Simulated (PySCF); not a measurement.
Gas-phase reaction: SiH2(NH2)2 + C2H2 (acetylene) + NH3 + 2 ethylsilane ⇌ 3 H3SiN(CH3)2

Method: PySCF energies (xtb for GFN2) plus ideal-gas RRHO corrections (1 bar). † marks an energy on the PBE0/def2-TZVP geometry and frequencies; other levels use their own. CCSD(T) freezes the core. All species are closed-shell singlets. No R ln 2 is added for the mirror-image form of SiH2(NH2)2. SiH2(NH2)2: computed as isolated molecules; such fragments, hydroxides, amides, oligomers or adducts are transient or little studied in the gas. CCSD(T) isn't extrapolated to the basis-set limit. The harmonic model lacks anharmonicity and excited electronic states, which grow with temperature; levels with a mode under 35 cm⁻¹ are left out. Internal rotation in SiH2(NH2)2, ethylsilane, H3SiN(CH3)2 is treated as a harmonic vibration of one conformer, which makes the entropy rough.

ΔH° and ΔS° at 298 K: BLYP/def2-TZVP† -8 kJ, -296 J/K; CCSD(T)/def2-SVP† -105 kJ, -296 J/K; GFN2-xTB -429 kJ, -302 J/K.

Task: With the heat capacities included, give log10 K (1 bar) at 500, 800, 1200, 1800, 2500 K from BLYP/def2-TZVP†, CCSD(T)/def2-SVP†, GFN2-xTB.

Result: 
```tsv
T (K)	BLYP/def2-TZVP†	CCSD(T)/def2-SVP†	GFN2-xTB
500	-14.8	-4.7	28.9
800	-15.4	-9.0	11.9
1200	-15.6	-11.4	2.6
1800	-15.6	-12.8	-3.4
2500	-15.4	-13.4	-6.6
```
